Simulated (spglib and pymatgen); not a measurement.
Space group P6₃/mmc (No. 194); a = 3.5333 Å, b = 3.5333 Å, c = 13.5423 Å, α = 90.00°, β = 90.00°, γ = 120.00°

```json
[
 {"atom": "Li", "site": "2a", "symmetry": "-3m.", "x": "0.0000", "y": "0.0000", "z": "0.0000"},
 {"atom": "Nb", "site": "2b", "symmetry": "-6m2", "x": "0.0000", "y": "0.0000", "z": "0.2500"},
 {"atom": "Se", "site": "4f", "symmetry": "3m.", "x": "0.3333", "y": "0.6667", "z": "0.1270"}
]
```

In the conventional cell, repeated periodically, the Nb atom at (0.0000, 0.0000, 0.2500) of the first cell is removed; no atom relaxes.

Question: Which space group has the crystal after this change?

Answer: Hexagonal, point group -6m2 (order 12, from 24), Pearson symbol hP7. Geometry alone; nothing is said of energy. Sites in one of the equivalent settings:

Space group P-6m2 (No. 187); a = b = 3.5333 Å, c = 13.5423 Å, α = β = 90.00°, γ = 120.00°

```
atom  site  symmetry       x       y       z
----  ----  --------  ------  ------  ------
Li      2g       3m.  0.0000  0.0000  0.2500
Nb      1b      -6m2  0.0000  0.0000  0.5000
Se      2h       3m.  0.3333  0.6667  0.1230
Se      2i       3m.  0.6667  0.3333  0.3769
```

The structure is the DFT-relaxed one (GGA, GGA+U or r2SCAN) of Materials Project entry mp-1025496. Analysis: spglib and pymatgen, 0.01 Å.
